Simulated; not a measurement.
HAlFO, SMILES `[OH][Al-][F]` (lower singlet; H–O–Al–F torsion 0°) (charge -1, multiplicity 1). This singlet lies 1.86 eV below the relaxed triplet at the level frozen-core CCSD(T)/aug-cc-pVTZ // PBE0-D3(BJ)/def2-TZVPD.

These are HSE06/aug-cc-pVTZ // PBE0-D3(BJ)/def2-TZVPD values and carry that method's errors.

Input for the program:
```yaml
crystal:
  periodic: [false, false, false]
  atoms:
    - { symbol: O, position_ang: [-1.043413, 0.332957, -0.03483] }
    - { symbol: Al, position_ang: [0.641796, 0.904323, -0.035435] }
    - { symbol: F, position_ang: [1.493973, -0.609732, 0.056706] }
    - { symbol: H, position_ang: [-1.092356, -0.627548, 0.013558] }
basis:
  gaussian: { orbitals: aug-cc-pVTZ }
hamiltonian:
  xc: hse06
total_charge: -1
```

Output:

```
Functional definition: HSE06
849 factors; their error is unknown
68 factors; integrals over basis functions are off by at most 1.3e-4 eV
mean field evaluation 1: about -11373.5694 eV, gradient 2.9e1 eV
mean field evaluation 2: about -11368.9347 eV, gradient 6.0e1 eV
mean field evaluation 4: about -11375.0435 eV, gradient 2.7e0 eV
mean field evaluation 8: about -11375.0701 eV, gradient 2.1e-2 eV
mean field -11375.07012862 eV, -418.0261169275 hartree, gradient 2.7e-5 eV, S^2 0.000000; 0 other end points of the search recorded, 0 dependent functions left out
reference -11375.07017214 eV, -418.0261185267 hartree; 16, 16 occupied and 149, 149 virtual orbitals, 849 factors
Total energy: -11375.07017214 eV, -418.0261185267 hartree
```
